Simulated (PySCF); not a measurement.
Gas-phase reaction: 4 AlH + 3 C₂H₆ + N₂ → 4 AlCH₃ + 2 CH₃NH₂

Computed with PySCF and rigid-rotor harmonic-oscillator thermochemistry at 1 bar. † marks an energy on the PBE0/def2-TZVP geometry and frequencies. MP2 freezes the core. All species are closed-shell singlets. AlCH₃: computed as isolated molecules; such fragments, hydroxides, amides, oligomers or adducts are transient or little studied in the gas. MP2 isn't extrapolated to the basis-set limit; its ΔH°(298 K) is -0.9 kJ in def2-SVP and -67.4 kJ in def2-TZVPP. The harmonic model lacks anharmonicity and excited electronic states, which grow with temperature; levels with a mode under 35 cm⁻¹ are left out. Internal rotation in C₂H₆, CH₃NH₂ is treated as a harmonic vibration of one conformer, which makes the entropy rough.

ΔH° and ΔS° at 298 K: M06-2X/def2-TZVP† -96 kJ, -184 J/K; MP2/def2-SVP† -1 kJ, -184 J/K; MP2/def2-TZVPP† -67 kJ, -184 J/K.

**Question.** With the heat capacities included, give log10 K (1 bar) at 800, 1200, 1600, 1800, 2500 K from M06-2X/def2-TZVP†, MP2/def2-SVP†, MP2/def2-TZVPP†.

**Answer.** 
```tsv
T (K)	M06-2X/def2-TZVP†	MP2/def2-SVP†	MP2/def2-TZVPP†
800	-3.2	-9.4	-5.1
1200	-5.2	-9.4	-6.5
1600	-6.2	-9.3	-7.2
1800	-6.5	-9.3	-7.4
2500	-7.3	-9.3	-7.9
```
